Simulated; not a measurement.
# Tunnelling decay and corrugation (surface alloy): Al(111)-(√3×√3)R30°-Gd surface alloy; Au(111)-c(4x2)-Si surface alloy; and others

A simple barrier model says that the current falls as exp(−2κz) with κ = 0.512 √φ (Å⁻¹, φ in eV). How well does that hold over real surfaces, and how fast does atomic contrast fade as the tip draws back?

Set-up. Plane waves with PAW datasets (the program's set soft_2), functional as listed; relaxed slabs, Tersoff-Hamann images of the filled states within the window listed under the Fermi level. κ is fitted to the planar mean between 3 and 5 Å over the top atom; the model's barrier is the work function plus half the window. A setpoint is the mean density at the height named.

The runs side by side:

| surface | functional | work function (eV) | window (eV) | κ, model (Å⁻¹) | κ, fitted (Å⁻¹) | near setpoint (Å): corrugation (Å) | far setpoint (Å): corrugation (Å) |
| --- | --- | --- | --- | --- | --- | --- | --- |
| Al(111)-(√3×√3)R30°-Gd surface alloy | PBE-D3(BJ) | 2.62 | 0.40 | 0.86 | 0.79 | 2.5: 0.078 | 4: 0.018 |
| Cu(100)-(2x1)-Gd surface alloy | PBE | 2.80 | 0.30 | 0.88 | 0.91 | 3: 0.274 | 5: 0.014 |
| Cr(100)-c(2x2)-Gd surface alloy | PBE | 2.89 | 0.20 | 0.89 | 0.86 | 3: 0.474 | 4.5: 0.161 |
| Cr(110)-(2x1)-Gd surface alloy | LDA | 3.29 | 0.50 | 0.96 | 0.95 | 2.5: 0.252 | 4: 0.112 |
| Au(111)-c(4x2)-Na surface alloy | PBE | 3.66 | 0.40 | 1.01 | 1.06 | 3: 0.165 | 4.5: 0.085 |
| W(100)-p(2x2)-Gd surface alloy | LDA | 3.67 | 0.40 | 1.01 | 0.98 | 2.5: 0.296 | 4: 0.220 |
| Cr(110)-(rectangular two-atom cell)-Sn surface alloy | PBE-D3(BJ) | 4.06 | 0.50 | 1.06 | 1.18 | 3: 0.245 | 4.5: 0.054 |
| Hf(0001)-c(4x2)-Mn surface alloy | PBE | 4.10 | 0.30 | 1.06 | 1.04 | 2.5: 0.476 | 4: 0.246 |
| Rh(111)-(2x2)-Mn surface alloy | PBEsol | 5.09 | 0.50 | 1.18 | 1.23 | 2.5: 0.268 | 4: 0.165 |
| Au(111)-c(4x2)-Si surface alloy | r2SCAN | 5.20 | 0.30 | 1.18 | 1.28 | 3: 0.360 | 4.5: 0.299 |

**Answer.** The fitted κ is 0.92 to 1.11 times the model's, and larger in 5 of 10. Momentum along the surface adds to κ² and raises it, while a barrier that has not reached its full height this near the surface lowers it. Worked for Al(111)-(√3×√3)R30°-Gd surface alloy: 0.512 × √(2.62 + 0.20) = 0.86 Å⁻¹; with the fitted 0.79 Å⁻¹ the current falls by exp(2 × 0.79) = 4.9 per Å. Where it is still over 0.005 Å at the far setpoint (10 rows), the corrugation falls by a factor of 1.1 to 4.4 per Å.

**Limits.** The model has an s-wave tip and no forces between tip and sample. Semilocal potentials reach the vacuum level too fast, without an image tail. The surfaces are built from prototypes and need not be the stable ones; functionals, windows and heights differ between rows (the narrowest window from 0.2 eV on is taken, and runs with charge in the vacuum are left out), and rows with Cr, Mn, Fe, Co, Ni or Gd rest on one magnetic start or none. The table is a selection: not every member that was run is listed.

Wall times in the study that this comes from, which may hold more runs than are used here, on shared hosts:

| run | level | formula | atoms | k-mesh | cutoff | hardware | wall time |
| --- | --- | --- | --- | --- | --- | --- | --- |
| relaxation of atoms | PBE-D3(BJ), spin-polarised | GdAl11 | 12 | 7×7×1 | 420 eV | 4 threads of Intel Xeon Platinum 8488C (Sapphire Rapids) | 65 s |
| SCF and DOS | PBE-D3(BJ), spin-polarised | GdAl11 | 12 | 18×18×1 | 420 eV | 4 threads of Intel Xeon Platinum 8488C (Sapphire Rapids) | 73 s |
| relaxation of atoms | PBE, spin-polarised | GdCu7 | 8 | 6×11×1 | 420 eV | 4 threads of Arm Neoverse V1 | 6.9 min |
| SCF and DOS | PBE, spin-polarised | GdCu7 | 8 | 12×24×1 | 420 eV | 4 threads of Arm Neoverse V1 | 8.1 min |
| relaxation of atoms | PBE, spin-polarised | GdCr9 | 10 | 7×7×1 | 420 eV | 4 threads of Intel Xeon Platinum 8488C (Sapphire Rapids) | 2.1 min |
| SCF and DOS | PBE, spin-polarised | GdCr9 | 10 | 16×16×1 | 420 eV | 4 threads of Intel Xeon Platinum 8488C (Sapphire Rapids) | 3.9 min |
| relaxation of atoms | LDA, spin-polarised | GdCr7 | 8 | 6×12×1 | 420 eV | 4 threads of Arm Neoverse V2 | 8.1 min |
| SCF and DOS | LDA, spin-polarised | GdCr7 | 8 | 14×26×1 | 420 eV | 4 threads of Arm Neoverse V2 | 15 min |
| relaxation of atoms | PBE | NaAu15 | 16 | 5×6×1 | 420 eV | 4 threads of Arm Neoverse V2 | 3.2 min |
| SCF and DOS | PBE | NaAu15 | 16 | 10×12×1 | 420 eV | 4 threads of Arm Neoverse V2 | 3.6 min |
| relaxation of atoms | LDA, spin-polarised | GdW19 | 20 | 5×5×1 | 420 eV | 4 threads of AMD EPYC 9R14 (Zen 4) | 4.7 min |
| SCF and DOS | LDA, spin-polarised | GdW19 | 20 | 10×10×1 | 420 eV | 4 threads of AMD EPYC 9R14 (Zen 4) | 9.4 min |
| relaxation of atoms | PBE-D3(BJ) | Cr7Sn | 8 | 7×10×1 | 420 eV | 2 threads of AMD EPYC 9R45 (Zen 5) | 34 s |
| SCF and DOS | PBE-D3(BJ) | Cr7Sn | 8 | 16×20×1 | 420 eV | 2 threads of AMD EPYC 9R45 (Zen 5) | 74 s |
| relaxation of atoms | PBE, spin-polarised | Hf15Mn | 16 | 5×5×1 | 420 eV | 4 threads of Arm Neoverse V2 | 33 min |
| SCF and DOS | PBE, spin-polarised | Hf15Mn | 16 | 10×12×1 | 420 eV | 4 threads of Arm Neoverse V2 | 57 min |
| relaxation of atoms | PBEsol, spin-polarised | MnRh15 | 16 | 6×6×1 | 420 eV | 4 threads of Intel Xeon Platinum 8259CL at 2.50GHz (Skylake/Cascade Lake) | 5.1 min |
| SCF and DOS | PBEsol, spin-polarised | MnRh15 | 16 | 12×12×1 | 420 eV | 4 threads of Intel Xeon Platinum 8259CL at 2.50GHz (Skylake/Cascade Lake) | 8.3 min |
| SCF | RPBE, spin-polarised | MnRh15 | 16 | 12×12×1 | 420 eV | 4 threads of Intel Xeon Platinum 8259CL at 2.50GHz (Skylake/Cascade Lake) | 5.4 min |
| SCF | r2SCAN, spin-polarised | MnRh15 | 16 | 12×12×1 | 500 eV | 4 threads of Intel Xeon Platinum 8259CL at 2.50GHz (Skylake/Cascade Lake) | 20 min |
| relaxation of atoms | r2SCAN | SiAu15 | 16 | 5×6×1 | 500 eV | 4 threads of Intel Xeon Platinum 8488C (Sapphire Rapids) | 13 min |
| SCF and DOS | r2SCAN | SiAu15 | 16 | 10×12×1 | 500 eV | 4 threads of Intel Xeon Platinum 8488C (Sapphire Rapids) | 5.5 min |
